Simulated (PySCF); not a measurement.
Gas-phase reaction: 2 SnHCl + Cl₂ → SnH₂ + SnCl₄

Computed with PySCF (xtb for GFN2) and rigid-rotor harmonic-oscillator thermochemistry at 1 bar. † marks an energy on the PBE0/def2-TZVP geometry and frequencies; other levels use their own. MP2 and CCSD(T) freeze the core. All species are closed-shell singlets. B3LYP is the form with VWN-RPA correlation. Sn: scalar-relativistic def2 core potential, no spin-orbit coupling. SnHCl, SnH₂: computed as isolated molecules; such fragments, hydroxides, amides, oligomers or adducts are transient or little studied in the gas. MP2 isn't extrapolated to the basis-set limit. CCSD(T) isn't extrapolated to the basis-set limit.

| level | ΔH°(298 K), kJ |
|---|---|
| B3LYP/def2-TZVP† | ___ |
| BLYP/def2-TZVP† | -222 |
| CCSD(T)/def2-SVP† | -326 |
| CCSD(T)/def2-TZVPP† | -306 |
| GFN2-xTB | ___ |
| MP2/def2-TZVPP† | -319 |
| PBE/def2-SVP | ___ |
| PBE/def2-TZVP† | ___ |
| LDA/def2-TZVP† | -289 |
| ωB97X-V/def2-TZVP† | -309 |

Q: Fill in the missing entries.

A: 
- B3LYP/def2-TZVP†, ΔH°(298 K), kJ: -251
- GFN2-xTB, ΔH°(298 K), kJ: -70
- PBE/def2-SVP, ΔH°(298 K), kJ: -277
- PBE/def2-TZVP†, ΔH°(298 K), kJ: -257
